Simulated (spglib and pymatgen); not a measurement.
An unreduced description of a crystal follows.

```cif
data_Sb6Tm10
_chemical_formula_sum 'Sb6 Tm10'
_space_group_name_H-M_alt 'P 1'
_space_group_IT_number 1
_cell_length_a 8.82119
_cell_length_b 8.82119
_cell_length_c 10.78578
_cell_angle_alpha 65.863
_cell_angle_beta 114.137
_cell_angle_gamma 60.000
loop_
_space_group_symop_operation_xyz
  'x, y, z'
loop_
_atom_site_label
_atom_site_type_symbol
_atom_site_fract_x
_atom_site_fract_y
_atom_site_fract_z
_atom_site_occupancy
Sb1 Sb 0.76546 0.08355 0.15471 1
Sb2 Sb 0.26546 0.35997 0.65471 1
Sb3 Sb 0.15367 0.47176 0.15471 1
Sb4 Sb 0.87725 0.97176 0.65471 1
Sb5 Sb 0.37725 0.85997 0.15471 1
Sb6 Sb 0.65367 0.58355 0.65471 1
Tm1 Tm 0.26546 0.72487 0.65471 1
Tm2 Tm 0.18212 0.38843 0.90471 1
Tm3 Tm 0.01856 0.21866 0.65471 1
Tm4 Tm 0.68212 0.88843 0.40471 1
Tm5 Tm 0.76546 0.71866 0.15471 1
Tm6 Tm 0.51856 0.47176 0.15471 1
Tm7 Tm 0.84879 0.05509 0.90471 1
Tm8 Tm 0.51235 0.97176 0.65471 1
Tm9 Tm 0.01235 0.22487 0.15471 1
Tm10 Tm 0.34879 0.55509 0.40471 1
```

Task: Reduce this cell to its standard setting and name the space group.

Result: Hexagonal, point group 6/mmm, Pearson symbol hP16; the primitive cell holds 16 atoms. Sites, in one of the equivalent choices of origin:

Space group P6₃/mcm (No. 193); a = b = 8.821 Å, c = 6.206 Å, α = β = 90.00°, γ = 120.00°

```json
[
 {"atom": "Tm", "site": "4d", "symmetry": "3.2", "x": "0.3333", "y": "0.6667", "z": "0.0000"},
 {"atom": "Tm", "site": "6g", "symmetry": "m2m", "x": "0.2469", "y": "0.2469", "z": "0.2500"},
 {"atom": "Sb", "site": "6g", "symmetry": "m2m", "x": "0.6118", "y": "0.6118", "z": "0.2500"}
]
```

Structure: Materials Project mp-972463, relaxed with DFT. Analysis: spglib and pymatgen, 0.01 Å.
